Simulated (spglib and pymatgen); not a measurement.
# NaCe(PSe3)2: a form to analyse

```cif
data_Ce4Na4P8Se24
_chemical_formula_sum 'Na4 Ce4 P8 Se24'
_space_group_name_H-M_alt 'P21/c'
_space_group_IT_number 14
_space_group_name_Hall '-P 2ybc'
_cell_length_a 12.28926
_cell_length_b 7.79008
_cell_length_c 11.81840
_cell_angle_alpha 90.000
_cell_angle_beta 111.560
_cell_angle_gamma 90.000
loop_
_atom_site_label
_atom_site_type_symbol
_atom_site_symmetry_multiplicity
_atom_site_Wyckoff_symbol
_atom_site_fract_x
_atom_site_fract_y
_atom_site_fract_z
_atom_site_occupancy
Na1 Na 4 e 0.14110 0.39250 0.37670 1
Ce1 Ce 4 e 0.34350 0.60700 0.08880 1
P1 P 4 e 0.19500 0.88710 0.24900 1
P2 P 4 e 0.31990 0.09880 0.24780 1
Se1 Se 4 e 0.11590 0.79580 0.05910 1
Se2 Se 4 e 0.68890 0.18050 0.14520 1
Se3 Se 4 e 0.08900 0.99560 0.34520 1
Se4 Se 4 e 0.55070 0.47160 0.31680 1
Se5 Se 4 e 0.20660 0.29380 0.12650 1
Se6 Se 4 e 0.40790 0.19350 0.43660 1
```

Problem. Compute the powder pattern for Cu Kα radiation (λ = 1.54184 Å).

Solution. Simulated powder pattern, Cu Kα, λ = 1.54184 Å (kinematic, ideal powder, no thermal factors, no anomalous dispersion; the 30 strongest lines at most, above 1 %, up to 2θ = 90°):

```json
[
 {"2θ (°)": "7.74", "d (Å)": "11.429", "I/Imax (%)": "57", "hkl": "(100)"},
 {"2θ (°)": "13.76", "d (Å)": "6.437", "I/Imax (%)": "22", "hkl": "(110)"},
 {"2θ (°)": "13.93", "d (Å)": "6.356", "I/Imax (%)": "33", "hkl": "(011)"},
 {"2θ (°)": "15.51", "d (Å)": "5.715", "I/Imax (%)": "14", "hkl": "(200)"},
 {"2θ (°)": "18.54", "d (Å)": "4.785", "I/Imax (%)": "17", "hkl": "(-2 1 1)"},
 {"2θ (°)": "26.39", "d (Å)": "3.377", "I/Imax (%)": "13", "hkl": "(121)"},
 {"2θ (°)": "27.72", "d (Å)": "3.219", "I/Imax (%)": "15", "hkl": "(220)"},
 {"2θ (°)": "28.08", "d (Å)": "3.178", "I/Imax (%)": "21", "hkl": "(022)"},
 {"2θ (°)": "28.74", "d (Å)": "3.107", "I/Imax (%)": "25", "hkl": "(212)"},
 {"2θ (°)": "29.11", "d (Å)": "3.068", "I/Imax (%)": "100", "hkl": "(-2 2 2)"},
 {"2θ (°)": "29.46", "d (Å)": "3.032", "I/Imax (%)": "22", "hkl": "(-4 0 2)"},
 {"2θ (°)": "29.79", "d (Å)": "2.999", "I/Imax (%)": "37", "hkl": "(311)"},
 {"2θ (°)": "30.47", "d (Å)": "2.934", "I/Imax (%)": "58", "hkl": "(113)"},
 {"2θ (°)": "31.30", "d (Å)": "2.857", "I/Imax (%)": "17", "hkl": "(400)"},
 {"2θ (°)": "31.67", "d (Å)": "2.825", "I/Imax (%)": "51", "hkl": "(-4 1 2)"},
 {"2θ (°)": "31.70", "d (Å)": "2.822", "I/Imax (%)": "39", "hkl": "(-3 2 1)"},
 {"2θ (°)": "32.34", "d (Å)": "2.768", "I/Imax (%)": "22", "hkl": "(-1 2 3)"},
 {"2θ (°)": "32.59", "d (Å)": "2.748", "I/Imax (%)": "18", "hkl": "(004)"},
 {"2θ (°)": "32.62", "d (Å)": "2.745", "I/Imax (%)": "23", "hkl": "(-2 1 4)"},
 {"2θ (°)": "33.40", "d (Å)": "2.683", "I/Imax (%)": "27", "hkl": "(410)"},
 {"2θ (°)": "34.61", "d (Å)": "2.591", "I/Imax (%)": "28", "hkl": "(014)"},
 {"2θ (°)": "35.11", "d (Å)": "2.556", "I/Imax (%)": "19", "hkl": "(222)"},
 {"2θ (°)": "35.53", "d (Å)": "2.526", "I/Imax (%)": "32", "hkl": "(-3 2 3)+(213)"},
 {"2θ (°)": "36.00", "d (Å)": "2.495", "I/Imax (%)": "18", "hkl": "(321)"},
 {"2θ (°)": "36.07", "d (Å)": "2.490", "I/Imax (%)": "31", "hkl": "(-4 0 4)"},
 {"2θ (°)": "37.08", "d (Å)": "2.425", "I/Imax (%)": "34", "hkl": "(131)"},
 {"2θ (°)": "43.93", "d (Å)": "2.061", "I/Imax (%)": "14", "hkl": "(232)"},
 {"2θ (°)": "48.65", "d (Å)": "1.872", "I/Imax (%)": "17", "hkl": "(141)+(332)"},
 {"2θ (°)": "53.70", "d (Å)": "1.707", "I/Imax (%)": "15", "hkl": "(-7 1 3)"},
 {"2θ (°)": "55.52", "d (Å)": "1.655", "I/Imax (%)": "17", "hkl": "(414)"}
]
```

The structure is the DFT-relaxed one (GGA, GGA+U or r2SCAN) of Materials Project entry mp-569618. Analysis: spglib and pymatgen, 0.01 Å.
